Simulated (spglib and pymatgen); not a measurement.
**Si4MoPt3 structure problem**

An unreduced description of a crystal follows.

```
Si4MoPt3
1.0
    1.50108     5.88558    -2.44310
   10.09455     6.30279    21.38603
    3.03350     0.63050    -1.61768
Mo Pt Si
4 12 16
Cartesian
 10.23776   6.81093  18.63952
  5.95390   6.55818   6.73189
 13.31059  10.57193  18.31574
  7.52565   4.43360   8.85121
  6.30665   3.68305   6.27279
  1.36221   1.25869  -0.16809
  5.83698   5.85900   2.46419
  3.83974   2.17880   1.06050
 10.12360   6.10229  14.37331
  7.16768   7.32660   9.30751
  3.82912   2.76294   5.04420
  7.63981   5.14224  13.11743
  9.64767   8.23830  10.53741
  3.33296   4.96832   1.19741
 12.09681   9.80351  15.74013
  9.61682   8.89181  14.51022
 10.30937   9.78698  12.38184
  6.37580   5.49539  10.88477
  8.95512   7.34313  12.66579
 12.88869  11.63472  14.16286
 11.40935   8.94817  17.89357
  5.17924   5.11042   4.71498
  8.98744   6.99435  16.36640
  7.85514   8.18194   7.15406
  2.60717   3.13552   2.89800
  5.09726   4.61759   8.14509
 10.27705  10.13576   8.68123
  6.53737   7.43867   4.39325
 14.16724  12.51252  16.90254
  3.99070   5.71690  -1.05338
  2.63257   3.38865  -0.73165
  6.56277   7.69180   0.76361
```

What is the symmetry of this crystal? Give space group, standard cell and sites.

Orthorhombic, point group mmm, Pearson symbol oP32; the primitive cell holds 32 atoms. Sites, in one of the equivalent choices of origin:

Space group Pnma (No. 62); a = 5.5358 Å, b = 3.4952 Å, c = 24.4742 Å, α = 90.00°, β = 90.00°, γ = 90.00°

| atom | site | symmetry | x | y | z |
|---|---|---|---|---|---|
| Si | 4c | .m. | 0.1795 | 0.2500 | 0.4808 |
| Si | 4c | .m. | 0.1806 | 0.2500 | 0.8543 |
| Si | 4c | .m. | 0.1594 | 0.2500 | 0.1098 |
| Si | 4c | .m. | 0.1678 | 0.2500 | 0.7257 |
| Mo | 4c | .m. | 0.0042 | 0.2500 | 0.2101 |
| Pt | 4c | .m. | 0.0033 | 0.7500 | 0.4259 |
| Pt | 4c | .m. | 0.0025 | 0.2500 | 0.3306 |
| Pt | 4c | .m. | 0.0033 | 0.7500 | 0.0484 |

The structure is the DFT-relaxed one (GGA, GGA+U or r2SCAN) of Materials Project entry mp-978785. Analysis: spglib and pymatgen, 0.01 Å.
